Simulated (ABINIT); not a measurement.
**ABINIT run on TlCl (Pm-3m, 2 atoms in the cell): self-consistent single point**

Method: PBE, norm-conserving pseudopotentials (PseudoDojo nc-sr-05 PBE standard) (plane waves; ABINIT).

The input file:

```
# TlCl, PseudoDojo nc-sr-05 PBE standard
pp_dirpath "./"
pseudos "Tl.upf, Cl.upf"
acell 3*1.0
rprim
         7.2565483186    0.0000000000    0.0000000000
         0.0000000000    7.2565483186    0.0000000000
         0.0000000000    0.0000000000    7.2565483186
natom 2
ntypat 2
znucl 81 17
typat 1 2
xcart
         0.0000000000    0.0000000000    0.0000000000
         3.6282741593    3.6282741593    3.6282741593
ecut 30 Ha
occopt 3
tsmear 0.02 eV
nband 15
kptopt 1
ngkpt 7 7 7
nshiftk 1
shiftk 0 0 0
nstep 50
tolvrs 1.0e-11
prtwf 0
prtden 0
enunit 2
```

Output (repeated stretches shortened):

```
 Symmetries : space group Pm -3 m (#221); Bravais cP (primitive cubic)

 -outvars: echo values of preprocessed input variables --------
            acell      1.0000000000E+00  1.0000000000E+00  1.0000000000E+00 Bohr
             ecut      3.00000000E+01 Hartree
           enunit           2
              ixc     -101130
         kptrlatt        7    0    0      0    7    0      0    0    7
          kptrlen      5.07958382E+01
            natom           2
            nband          15
            ngfft          36      36      36
             nkpt          20
            nstep          50
             nsym          48
           ntypat           2
           occopt           3
            rprim      7.2565483186E+00  0.0000000000E+00  0.0000000000E+00
                       0.0000000000E+00  7.2565483186E+00  0.0000000000E+00
                       0.0000000000E+00  0.0000000000E+00  7.2565483186E+00
          spgroup         221
           tolvrs      1.00000000E-11
           tsmear      7.34986508E-04 Hartree
            typat      1  2
             xred      0.0000000000E+00  0.0000000000E+00  0.0000000000E+00
                       5.0000000000E-01  5.0000000000E-01  5.0000000000E-01
            znucl       81.00000   17.00000

== DATASET  1 ==================================================================

 Real(R)+Recip(G) space primitive vectors, cartesian coordinates (Bohr,Bohr^-1):
 R(1)=  7.2565483  0.0000000  0.0000000  G(1)=  0.1378066  0.0000000  0.0000000
 R(2)=  0.0000000  7.2565483  0.0000000  G(2)=  0.0000000  0.1378066  0.0000000
 R(3)=  0.0000000  0.0000000  7.2565483  G(3)=  0.0000000  0.0000000  0.1378066
 Unit cell volume ucvol=  3.8211165E+02 bohr^3
 Angles (23,13,12)=  9.00000000E+01  9.00000000E+01  9.00000000E+01 degrees

 getcut: wavevector=  0.0000  0.0000  0.0000  ngfft=  36  36  36
         ecut(hartree)=     30.000   => boxcut(ratio)=   2.01209

12 -101130 3 -1 2026                          pspcod,pspxc,lmax,lloc,mmax
     nproj     3     2     2     1

12 -101130 2 -1 1028                          pspcod,pspxc,lmax,lloc,mmax
     nproj     2     2     2     0

   7.66543731E+02                                ecore*ucvol(ha*bohr**3)

_setup2: Arith. and geom. avg. npw (full set) are    2998.289    2998.269

--- !BeginCycle
solver: {iscf: 7, nstep: 50, nline: 4, wfoptalg: 0, }
tolerances: {tolvrs: 1.00E-11, }
...

     iter   Etot(hartree)      deltaE(h)  residm     vres2
 ETOT  1  -76.714564811503    -7.671E+01 5.421E-01 1.379E+02
 ETOT  2  -77.032505899132    -3.179E-01 1.514E-02 2.600E+01
 ETOT  3  -77.040135529020    -7.630E-03 3.494E-03 8.710E-01
 ETOT  4  -77.040196843929    -6.131E-05 2.591E-03 3.671E-02
 ETOT  5  -77.040201988468    -5.145E-06 6.974E-04 5.945E-04
 ETOT  6  -77.040202043311    -5.484E-08 8.001E-04 8.868E-06
 ETOT  7  -77.040202044550    -1.239E-09 8.348E-04 1.300E-06
 ETOT  8  -77.040202044790    -2.406E-10 7.587E-04 3.475E-08
 ETOT  9  -77.040202044800    -9.052E-12 6.246E-04 3.785E-10
 ETOT 10  -77.040202044800    -5.116E-13 5.115E-04 3.124E-11
 ETOT 11  -77.040202044799     8.527E-13 3.508E-04 3.695E-13

 At SCF step   11       vres2   =  3.70E-13 < tolvrs=  1.00E-11 =>converged.

 Cartesian components of stress tensor (hartree/bohr^3)
  sigma(1 1)= -3.64006206E-05  sigma(3 2)=  0.00000000E+00
  sigma(2 2)= -3.64006206E-05  sigma(3 1)=  0.00000000E+00
  sigma(3 3)= -3.64006206E-05  sigma(2 1)=  0.00000000E+00

 ----iterations are completed or convergence reached----

 reduced coordinates (array xred) for    2 atoms
       0.000000000000      0.000000000000      0.000000000000
       0.500000000000      0.500000000000      0.500000000000
 cartesian forces (eV/Angstrom) at end:
    1     -0.00000000000000    -0.00000000000000    -0.00000000000000
    2     -0.00000000000000    -0.00000000000000    -0.00000000000000
 frms,max,avg= 0.0000000E+00 0.0000000E+00   0.000E+00  0.000E+00  0.000E+00 e/A
 length scales=  1.000000000000  1.000000000000  1.000000000000 bohr
              =  0.529177208590  0.529177208590  0.529177208590 angstroms
 Fermi (or HOMO) energy (hartree) =   0.13480   Average Vxc (hartree)=  -0.34326
 Eigenvalues (hartree) for nkpt=  20  k points:
 kpt#   1, nband= 15, wtk=  0.00292, kpt=  0.0000  0.0000  0.0000 (reduced coord)
  -0.40940   -0.26867   -0.26867   -0.25976   -0.25976   -0.25976   -0.07122    0.04067
   0.04067    0.04067    0.38246    0.38246    0.38246    0.38311    0.38311
      occupation numbers for kpt#   1
   2.00000    2.00000    2.00000    2.00000    2.00000    2.00000    2.00000    2.00000
   2.00000    2.00000    0.00000    0.00000    0.00000    0.00000    0.00000
 prteigrs : prtvol=0 or 1, do not print more k-points.

 Fermi (or HOMO) energy (eV) =   3.66801   Average Vxc (eV)=  -9.34066
 Eigenvalues (   eV  ) for nkpt=  20  k points:
 kpt#   1, nband= 15, wtk=  0.00292, kpt=  0.0000  0.0000  0.0000 (reduced coord)
 -11.14044   -7.31084   -7.31084   -7.06855   -7.06855   -7.06855   -1.93793    1.10675
   1.10675    1.10675   10.40725   10.40725   10.40725   10.42487   10.42487
 prteigrs : prtvol=0 or 1, do not print more k-points.

--- !EnergyTerms
comment             : Components of total free energy in Hartree
kinetic             :  3.69999530492082E+01
hartree             :  1.39125326211708E+01
xc                  : -2.34186589111487E+01
Ewald energy        : -5.26754018237818E+01
psp_core            :  2.00607267231641E+00
local_psp           : -4.95119122527816E+01
non_local_psp       : -4.35278739978257E+00
internal            : -7.70402020447992E+01
'-kT*entropy'       :  6.27196461766383E-16
total_energy        : -7.70402020447992E+01
total_energy_eV     : -2.09637051049299E+03
band_energy         : -3.31856738833233E+00
...

-Cartesian components of stress tensor (GPa)         [Pressure=  1.0709E+00 GPa]
- sigma(1 1)= -1.07094305E+00  sigma(3 2)=  0.00000000E+00
- sigma(2 2)= -1.07094305E+00  sigma(3 1)=  0.00000000E+00
- sigma(3 3)= -1.07094305E+00  sigma(2 1)=  0.00000000E+00

 Calculation completed.
```

The run converged in 11 iterations.

The starting cell has typed, rounded lattice constants, without a prior relaxation at this level.

Cost on one core of a shared machine: roughly 40 s.
